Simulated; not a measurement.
# What TlBiO3 (model cell, started as cubic perovskite with Bi in the octahedra) distorts into, part 3 of 3

Aim: this structure of TlBiO3 (model cell, started as cubic perovskite with Bi in the octahedra) is to be tested for unstable modes, and one is followed downhill.

DFT PBEsol, scalar-relativistic, plane waves, PAW; PAW set soft_1.

So far. Step 5 (Energy along the mode, all amplitudes (two of the runs …): The lowest of the steps tried is the last one, at 0.6 Å, 17.0 meV/atom below the parent; the bottom of the well need not coincide with a step. Step 7 (The new phase in its own primitive cell): The largest force component left is 0.72 meV/Å and the pressure is -0.001 GPa, within the tolerances set. The cell now holds 16.21 Å³/atom. The relaxed cell has a = 6.005, c = 15.572 Å (conventional setting).

The structure was built from a prototype and need not be the compound's stable phase.

### 8. Modes of the new phase, k-mesh 9×9×9

A relaxed structure may still be a saddle point, so its zone-centre modes are computed. No field response is asked, since the mesh shows no gap.

input.yaml reads:

```yaml
crystal:
  lattice:
    - [3.002573322, 1.7335365157, 5.190578275]
    - [-3.002573322, 1.7335365157, 5.190578275]
    - [0.0, -3.4670730315, 5.190578275]
  atoms:
    - { symbol: Tl, position: [0.75, 0.75, 0.75] }
    - { symbol: Tl, position: [0.25, 0.25, 0.25] }
    - { symbol: Bi, position: [0.5, 0.5, 0.5] }
    - { symbol: Bi, position: [0.0, 0.0, 0.0] }
    - { symbol: O, position: [0.1012974871, 0.75, 0.3987025129] }
    - { symbol: O, position: [0.8987025129, 0.25, 0.6012974871] }
    - { symbol: O, position: [0.3987025129, 0.1012974871, 0.75] }
    - { symbol: O, position: [0.6012974871, 0.8987025129, 0.25] }
    - { symbol: O, position: [0.25, 0.6012974871, 0.8987025129] }
    - { symbol: O, position: [0.75, 0.3987025129, 0.1012974871] }
kpoints:
  mp_grid: { grid: [9, 9, 9] }
hamiltonian:
  xc: pbesol
  pseudopotentials: { kind: paw, paw: { folder: soft_1 }, xc_functional: pbe }
scf:
  occupations: { method: methfessel_paxton, width: 0.2 }
output:
  eigenvalues: true
phonons:
  method: dfpt
```

Run with:

```bash
dft run input.yaml --threads 4 --pin off --max-ram 16384MiB --backend cpu --events-out ev --progress --plain --runs-dir out
```

Numbers of over 12 decimals in the logs are rounded to 6 here.

The log of the run:

```text
[...]
Crystal: 10 atoms, lattice volume = 162.104 Å³
Basis set: ecut = 420 eV, 3173 PW (Γ), exchange–correlation on 96×96×96 points (8 copies of the dense FFT grid, shifted against one another)
Bands: 56, of which v1, the nominal top of the filled ones, is band 46 counted from 1 (45 counted from 0)
Symmetry: 12 space group operations
k-points: 365 of 729 (irreducible under 1 space group operation, time reversal used)
[...]
SCF iter   1: F=—  HF=-50443.648345 eV  |F-HF|=—  |Δ(HF+E_count)|=         —  Δρ=5.50e-2  dr2=3.65e0  ethr=3.10e-3  ⟨swp⟩=6.0  Hψ=82638  notcnv=0
[...]
SCF iter  12: F=-50442.632884 eV  HF=-50442.632884 eV  |F-HF|=0.00e0  |Δ(HF+E_count)|=  7.28e-11  S|Δr|=    0.00e0  Δρ=6.76e-8  dr2=9.49e-12  ethr=1.00e-12  ⟨swp⟩=10.8  Hψ=115021  notcnv=0
SCF 1 converged in 12 iterations: F = -50442.632884 eV  dr2 = 9.49e-12
[...]
DFPT response loops at Γ: preconditioner auto → Kerker (q_TF=auto, 2.483 Å⁻¹) (partly filled bands, converged f_vac=0.000); β = 1.00, the filter's whole step (`scf.mixing.beta` (0.50) is not read by the response loops under this deck's `scf.mixing.preconditioner`; to damp them name `kerker` or `kerker_dos`, under which they read `scf.mixing.beta`, and type it under 1.00, their step now; both keys bind the ground state too); Broyden in place of MSR1
SCF converged after 12 iterations
[...]
Free energy (F): -50442.632884 eV
[...]
Internal energy: -50442.639453 eV  (E = F + TS)
E sigma→0 (E₀):  -50442.634526 eV
Entropy (-TS):   0.006570 eV (0.657 meV/atom)
Fermi energy:    9.896492 eV
[...]
--- Band table (eV; the first three rows and the last of 365) ---
  k-point 0: bands = [... 42 lower, 7.5050, 7.5068, 7.5068, 9.9126, 9.9803, 10.3901, 12.8313, 12.8313, ... 6 higher]
  k-point 1: bands = [... 42 lower, 7.4658, 7.5059, 7.5325, 9.7572, 10.1264, 10.3112, 12.9553, 12.9862, ... 6 higher]
  k-point 2: bands = [... 42 lower, 7.4286, 7.4889, 7.6634, 9.3256, 10.1864, 10.4705, 12.9620, 13.1440, ... 6 higher]
  k-point 364: bands = [... 42 lower, 7.3927, 7.3935, 8.2731, 8.3100, 10.4953, 10.5772, 12.5651, 13.4910, ... 6 higher]
--- Phonons (Γ-DFPT): 6 representative perturbations + reference, on 365 of 729 k-points (Σ response iterations 24) ---
  k mesh reduced under 1 symmetry operation, with k and −k counted as one. Each operation leaves every solved perturbation unchanged. A smaller set is not used because it would not reduce the number of displacements times k-points to solve
  ASR residual: 4.193e-5 → 0.000e0 eV/Å²; symmetrization residual: 1.362e-5 eV/Å²
  ASR residual per site (eV/Å²): 1.14e-5 1.14e-5 4.19e-5 4.19e-5 2.33e-5 2.33e-5 2.35e-5 2.35e-5 2.33e-5 2.33e-5
  Γ frequencies (cm⁻¹): -116.79 -99.93 -99.93 -39.69 0.00 0.00 0.00 76.99 76.99 85.45 93.21 93.21 129.30 132.77 132.77 168.60 168.60 179.81 179.81 199.66 224.61 387.87 387.87 416.57 416.57 419.19 471.55 472.52 472.52 489.01
  non-analytic LO–TO correction: not included (Born effective charges unavailable; polar crystals: no LO–TO splitting at Γ)
```

It took 15 min on 4 threads of Arm Neoverse V1, shared host; peak memory 8.9 GiB; 59 min of CPU time.

Numbers from this step:

| Item | Value |
| --- | --- |
| sum-rule residual before enforcement | 4.19e-5 eV/Å² |
| point group | -3m |
| highest optical mode at the zone centre (no LO-TO term) | 489.0 cm⁻¹ |
| lowest optical zone-centre mode | -116.8 cm⁻¹ |

Patterns of degenerate modes are one choice out of their space. The modes at Γ (shares of kinetic energy by element, %) (negative means imaginary):

| mode | frequency (cm⁻¹) | symmetry | Tl % | Bi % | O % |
| --- | --- | --- | --- | --- | --- |
| 1 | -116.8 | A2u | 16 | 2 | 82 |
| 2 | -99.9 | Eu | 7 | 1 | 92 |
| 3 | -99.9 | Eu | 7 | 1 | 92 |
| 4 | -39.7 | A2g | 95 | 0 | 5 |
| 5 | 0.0 | acoustic | 44 | 45 | 10 |
| 6 | 0.0 | acoustic | 44 | 45 | 10 |
| 7 | 0.0 | acoustic | 44 | 45 | 10 |
| 8 | 77.0 | Eg | 76 | 0 | 24 |
| 9 | 77.0 | Eg | 76 | 0 | 24 |
| 10 | 85.5 | A2u | 39 | 44 | 17 |
| 11 | 93.2 | Eu | 19 | 76 | 6 |
| 12 | 93.2 | Eu | 19 | 76 | 6 |
| 13 | 129.3 | A1u | 0 | 100 | 0 |
| 14 | 132.8 | Eu | 22 | 69 | 9 |
| 15 | 132.8 | Eu | 22 | 69 | 9 |
| 16 | 168.6 | Eg | 19 | 0 | 81 |
| 17 | 168.6 | Eg | 19 | 0 | 81 |
| 18 | 179.8 | Eu | 0 | 9 | 91 |
| 19 | 179.8 | Eu | 0 | 9 | 91 |
| 20 | 199.7 | A2u | 0 | 9 | 91 |
| 21 | 224.6 | A2g | 5 | 0 | 95 |
| 22 | 387.9 | Eg | 0 | 0 | 100 |
| 23 | 387.9 | Eg | 0 | 0 | 100 |
| 24 | 416.6 | Eu | 8 | 0 | 92 |
| 25 | 416.6 | Eu | 8 | 0 | 92 |
| 26 | 419.2 | A2g | 0 | 0 | 100 |
| 27 | 471.6 | A1g | 0 | 0 | 100 |
| 28 | 472.5 | Eg | 5 | 0 | 95 |
| 29 | 472.5 | Eg | 5 | 0 | 95 |
| 30 | 489.0 | A1u | 0 | 0 | 100 |

Displacements in mode 1 (-116.8 cm⁻¹), the largest set to 1:
```
Tl1  0.00  0.00  0.28
Tl2  0.00  0.00  0.28
Bi3  0.00  0.00 -0.08
Bi4  0.00  0.00 -0.08
O5   0.87 -0.50 -0.82
O6   0.87 -0.50 -0.82
O7   0.00  1.00 -0.82
O8   0.00  1.00 -0.82
O9  -0.87 -0.50 -0.82
O10 -0.87 -0.50 -0.82
```

Displacements in mode 8 (77.0 cm⁻¹), the largest set to 1:
```
Tl1  0.08  0.92  0.00
Tl2 -0.08 -0.92  0.00
Bi3  0.00  0.00  0.00
Bi4  0.00  0.00  0.00
O5   0.09  0.79  0.42
O6  -0.09 -0.79 -0.42
O7   0.07  0.76 -1.00
O8  -0.07 -0.76  1.00
O9  -0.05 -0.79 -0.58
O10  0.05  0.79  0.58
```

Before it was imposed, the acoustic sum rule was missed by 4.2e-5 eV/Å². Small misses are needed for a sound result but don't prove that mesh and cutoff are converged. The lowest optical mode is imaginary, 116.8i cm⁻¹, so the energy falls along it.

### 9. Results

| Quantity | Value |
| --- | --- |
| unstable mode of the parent | q = (-0.5, -0.5, -0.5), 79i cm⁻¹ |
| depth at the lowest point sampled | 17.0 meV/atom |
| largest atomic shift at that point | 0.6 Å |
| space group reached (within 0.01 Å) | R-3c |
| energy gained over the parent (first relaxation, on the mesh of the frozen mode) | 130 meV/atom |
| volume per atom, phase reached | 16.2 Å³ |
| lowest optical zone-centre mode, phase reached | -117 cm⁻¹ |
| highest optical mode at the zone centre (no LO-TO term), phase reached | 489 cm⁻¹ |

What this shows: Along this mode the structure falls into R-3c, 130 meV/atom below the parent. At the parent's cell the well is 17.00 meV/atom deep on the steps tried, with its lowest point at a shift of 0.6 Å. That is the last step tried, so the steps alone don't bracket the bottom of the well. Relaxing atoms and cell changes the gain by +112.87 meV/atom against the lowest step (energies at zero smearing). Most of the total comes from this relaxation. The new phase still has an imaginary mode at the zone centre of its cell, so it is a saddle point on the way to a lower structure. Of the 4 patterns followed to their end from this parent, this one reaches the lowest energy. Each path keeps the symmetry of its pattern, so a lower phase may lie along a pattern not tried. With no gap, or one that is small against the smearing, the frequencies hang on the k mesh and the smearing, most of all near Kohn anomalies. A semilocal functional can close a gap that the real compound would have, so the metallic treatment may be an artefact of the level. Spin-orbit coupling is left out, which can matter for the heavy elements here. The PAW files were made for PBE and serve the other functionals too. A phonon run warned that its eigensolver left some bands unconverged in a pass. The starting cell was built on a prototype and not taken from a measurement, so the phase need not exist.

[Logs are printed without paths, hosts, clocks, repeated set-up lines and the standing remarks that a program may print on its own settings, such as how far it seeks lower states.]

[Hosts, paths, dates, database ids (printed as entryN), source tags and the programs' standing remarks are cut or masked in the printed files.]
